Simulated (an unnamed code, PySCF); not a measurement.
C2H3BO3, SMILES O=C1COB1O. Atoms are numbered in the order given.

```xyz
9

O     -1.3133     1.6150     0.0000
C     -0.4240     0.8037     0.0000
C      1.1218     0.9379     0.0000
O      1.2767    -0.5157     0.0000
B     -0.0731    -0.7878     0.0000
O     -0.6313    -2.0121     0.0000
H      1.5599     1.3900     0.9047
H      1.5599     1.3900    -0.9047
H     -1.5987    -1.9891     0.0000
```
Charge 0, spin multiplicity 1.

Geometry optimised at TPSSh-D3(BJ)/def2-SVP. The structure was generated by enumeration, and PubChem lists no compound with its InChIKey, so it may never have been made. Other conformers were not sampled.

Vertical ionisation energy (IE) and electron affinity (EA) in eV. Rows of orbital energies are one-electron estimates. Where ΔSCF, EOM or ADC give a negative EA the extra electron is unbound and the value depends on the basis.

```json
[
 {"level": "−ε(HOMO), −ε(LUMO), M06-2X/def2-TZVP (PySCF)", "IE": "8.74", "EA": "0.99"},
 {"level": "−ε(HOMO), −ε(LUMO), PBE/def2-TZVP (PySCF)", "IE": "5.74", "EA": "3.08"},
 {"level": "ΔSCF, CAM-B3LYP/def2-SVPD (unnamed code), final states of multiplicity 2 and 2", "IE": "9.92", "EA": "0.05"},
 {"level": "ΔSCF, PBE/def2-SVPD (unnamed code), final states of multiplicity 2 and 2", "IE": "9.47", "EA": "0.03"}
]
```

Problem. What vertical singlet–triplet gap does ΔSCF give with CAM-B3LYP/def2-SVPD (unnamed code) and with PBE/def2-SVPD (unnamed code)? (An estimate is asked for; the answer gives what the named calculation found.)

Solution. 2.54 and 2.35 eV (triplet above singlet where positive).
